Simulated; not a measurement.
Surface: alpha-Al2O3(0001), fully hydroxylated, (sqrt3 x sqrt3)R30 cell, 3 oxygen layers, lowest OH layer fixed; cell 8.3 x 8.3 Å at 120°; about 4 Å thick over its heavy atoms, 18 atoms held. Method: PBE-D3(BJ) (plane waves to 420 eV, PAW). Sampling: 1x1x1 k points. The slab states were run without spin polarisation. Results hold for this slab, coverage and mesh. No zero-point or entropy terms are included. Relaxed states are local minima reached from one prepared geometry each.

One H2S a cell is brought to alpha-Al2O3(0001). Relaxed result near the molecule:

```csv
atom,x (Å),y (Å),z (Å)
O(2),-4.089,-1.314,6.201
O(4),-6.327,0.021,6.148
O(7),-4.007,1.313,6.183
Al(14),-4.796,-0.002,4.999
H(50),-3.116,-1.298,6.269
H(52),-6.027,0.133,7.071
H(53),-1.332,0.438,7.078
H(55),-4.464,2.177,6.197
S(a0),-4.805,0.331,9.112
H(a1),-4.260,0.870,7.963
H(a2),-4.559,-0.907,8.625
```

Q: What is the adsorption energy against the free H2S and the slab before, and how much of it is dispersion?

A: -0.49 eV (negative: bound); the D3 term gives -0.26 eV of it. Hydrogen-bond contacts: H(a1)...O(7) 1.85 Å.
